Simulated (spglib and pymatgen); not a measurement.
Space group I4mm (No. 107); a = b = 4.430 Å, c = 10.239 Å, α = β = γ = 90.00°

```json
[
 {"atom": "Ba", "site": "2a", "symmetry": "4mm", "x": "0.0000", "y": "0.0000", "z": "0.6155"},
 {"atom": "Si", "site": "2a", "symmetry": "4mm", "x": "0.0000", "y": "0.0000", "z": "0.0006"},
 {"atom": "Si", "site": "4b", "symmetry": "2mm.", "x": "0.0000", "y": "0.5000", "z": "0.3692"},
 {"atom": "Pd", "site": "2a", "symmetry": "4mm", "x": "0.0000", "y": "0.0000", "z": "0.2623"}
]
```

Q: Generate every atomic position in the conventional cell.

A: 10 atoms, in fractional coordinates:

```csv
atom,x,y,z
Ba,0.0000,0.0000,0.6155
Ba,0.5000,0.5000,0.1155
Si,0.0000,0.0000,0.0006
Si,0.5000,0.5000,0.5006
Si,0.0000,0.5000,0.3692
Si,0.0000,0.5000,0.8692
Si,0.5000,0.0000,0.3692
Si,0.5000,0.0000,0.8692
Pd,0.0000,0.0000,0.2623
Pd,0.5000,0.5000,0.7623
```

Coordinates from mp-1070137 of the Materials Project (computed, not measured). Worked out with spglib and pymatgen to 0.01 Å.
